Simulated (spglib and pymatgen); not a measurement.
Cs(TeO3)2 structure problem

A powder of Cs(TeO₃)₂ is cubic.

Simulated powder pattern, Cu Kα, λ = 1.54184 Å (kinematic, ideal powder, no thermal factors, no anomalous dispersion; the 18 strongest lines at most, above 1 %, up to 2θ = 90°):

```csv
2θ (°),I/Imax (%)
14.71,12
24.14,20
28.39,100
29.68,37
42.47,5.1
45.18,33
49.44,37
55.75,7.2
58.00,14
58.73,16
67.18,5.7
69.20,24
72.52,5.6
77.71,2.5
79.62,9.9
80.26,6.4
87.82,2.2
89.70,8.6
```

### Question
Index the lines and give the lattice centring and cell parameters.

### Answer
With 1/d² = (h² + k² + l²)/a², the values of sin²θ stand in the ratios 3 : 8 : 11 : 12 : 24 : 27 : 32 : 40 : 43 : 44 : 56 : 59 : 64 : 72 : 75 : 76 : 88 : 91. Centring F, a = b = c = 10.428 Å, α = β = γ = 90.00°. Lines: 14.71° (111), 24.14° (220), 28.39° (311), 29.68° (222), 42.47° (422), 45.18° (511)+(333), 49.44° (440), 55.75° (620), 58.00° (533), 58.73° (622), 67.18° (642), 69.20° (731)+(553), 72.52° (800), 77.71° (660)+(822), 79.62° (751)+(555), 80.26° (662), 87.82° (664), 89.70° (931). The structure behind the pattern has space group Fd-3m, origin choice 1 (No. 227); the lines alone need not fix it.

Structure: Materials Project mp-1189034, relaxed with DFT. By spglib and pymatgen, symprec 0.01 Å.
